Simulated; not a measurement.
A user runs the unnamed code on Y2Ge2O7 (Fd-3m, 22 atoms in the cell) and asks whether the run is sound. The aim is a self-consistent single point with DFT, PBEsol, plane waves, default PAW files made with PBE.

Cell that was meant: a = 6.9401 Å, b = 6.9401 Å, c = 6.9401 Å, α = 60.00°, β = 60.00°, γ = 60.00°.

Part of the input:

Input for the unnamed code:
```yaml
    - { symbol: O, position: [0.205000, 0.205000, 0.795000] }
    - { symbol: O, position: [0.500000, 0.500000, 0.500000] }
    - { symbol: O, position: [0.750000, 0.750000, 0.750000] }
total_charge: -1.0
basis:
  ecutwfc: 30.9 Ry
kpoints:
```

Output, abridged:

```
WARN dft: RAYON_NUM_THREADS=1 ignored (pool sized by the plan → 1); use --threads N
Pseudopotentials: kind: paw
   [... lines left out ...]
PAW frozen core: O, regenerated for the run's functional, and the local potential with it
Initial density: superposition of atomic densities (neutral atoms scaled as one to the charged cell's electrons …
Initial wavefunctions: pseudopotential atomic-orbital guess
Eigensolver: davidson
Functional: x = pbesol(κ = 0.804, μ = 0.12345679012345678), c = pbesol(β = 0.046)
SCF iter   1: F=—  HF=-40055.659795 eV  |F-HF|=—  |Δ(HF+E_count)|=         —  Δρ=3.21e-2  dr2=1.71e0  ethr=1.77e-3  ⟨swp⟩=5.8  Hψ=3573  notcnv=0  defer=6
all-band conjugate gradients solve this SCF's bands
preconditioner: auto → LDOS
SCF iter   2: F=—  HF=-40055.396436 eV  |F-HF|=—  |Δ(HF+E_count)|=   2.63e-1  Δρ=2.48e-2  dr2=8.69e-1  ethr=9.27e-4  ⟨swp⟩=2.2  Hψ=1838  notcnv=0  defer=116
   [... lines left out ...]
SCF iter   7: F=—  HF=-40055.115447 eV  |F-HF|=—  |Δ(HF+E_count)|=   1.65e-4  Δρ=4.72e-5  dr2=1.36e-5  ethr=2.92e-8  ⟨swp⟩=2.6  Hψ=1384  notcnv=0  defer=116
SCF iter   8: F=—  HF=-40055.115444 eV  |F-HF|=—  |Δ(HF+E_count)|=   3.42e-6  Δρ=1.10e-5  dr2=5.53e-7  ethr=7.36e-9  ⟨swp⟩=2.0  Hψ=1127  notcnv=0  defer=116
SCF iter   9: F=-40055.115444 eV  HF=-40055.115444 eV  |F-HF|=2.33e-8  |Δ(HF+E_count)|=   6.49e-8  Δρ=4.66e-6  dr2=4.16e-8  ethr=5.41e-11  ⟨swp⟩=10.6  Hψ=4055  notcnv=0
SCF 1 converged in 9 iterations: F = -40055.115444 eV  dr2 = 4.16e-8
Free energy (F): -40055.115444 eV
Internal energy: -40055.083296 eV  (E = F + TS)
E sigma→0 (E₀):  -40055.099370 eV
Entropy (-TS):   -0.032148 eV (-1.461 meV/atom)
Fermi energy:    15.045431 eV
--- Forces (eV/Å), atoms counted from 1 ---
  atom   1  Y      0.00000000    -0.00000000    -0.00000000
  atom   2  Y     -0.00000000     0.00000000     0.00000000
  atom   3  Y      0.00000000    -0.00000000    -0.00000000
  atom   4  Y      0.00000000     0.00000000     0.00000000
  atom   5  Ge     0.00000000    -0.00000000    -0.00000000
  atom   6  Ge     0.00000000    -0.00000000     0.00000000
  atom   7  Ge     0.00000000    -0.00000000     0.00000000
   [... lines left out ...]
  atom  22  O      0.00000000    -0.00000000    -0.00000000
--- Stress (GPa, compression-positive) ---
        7.916320       0.000000       0.000000
        0.000000       7.916320       0.000000
        0.000000      -0.000000       7.916320
  P = ⅓ Tr σ = 7.9163 GPa (79.163 kbar)
  The stress holds the Pulay correction. Without it, at fixed plane waves, as pw.x and ABINIT print it: P = 7.2001 GPa
```

Q: Is anything amiss in this input, and did it matter?

A: The run is not sound. The fault is an unintended net charge. A charged periodic cell changes the electron count and is neutralised by a uniform background, so energy, forces and pressure belong to another system. To fix it, remove the charge. The run converged in 9 iterations without an error; against the sound input the pressure goes from 6.05 to 7.92 GPa, the largest force goes from 0.343 to 0.097 eV/Å and no clean gap remains on the mesh (levels overlap or are partly filled), against 3.70 eV before.

The sound input it was made from differs as follows (other fixes are possible):
```diff
-total_charge: -1.0
```

With that input, the run converged in 8 iterations: free energy E − TS (on the zero of these files) -40069.9170 eV; top of the valence band (on the code's own zero) 10.17 eV; gap on the k-point mesh 3.70 eV; pressure 6.05 GPa; largest force (vector length) 0.343 eV/Å (DFT, PBEsol, plane waves, default PAW files made with PBE).

On the sound input: the starting cell was generated: these elements placed on a structure prototype, without a prior relaxation; it need not be a known phase or ordering of this composition. Its lattice was rescaled by a random factor within 2.5 % of one. With a pressure of about 6 GPa the cell is away from its equilibrium volume at this level. The unnamed code's pressure includes its estimate of the finite-basis (Pulay) stress. Without the estimate this run gives 5.33 GPa.
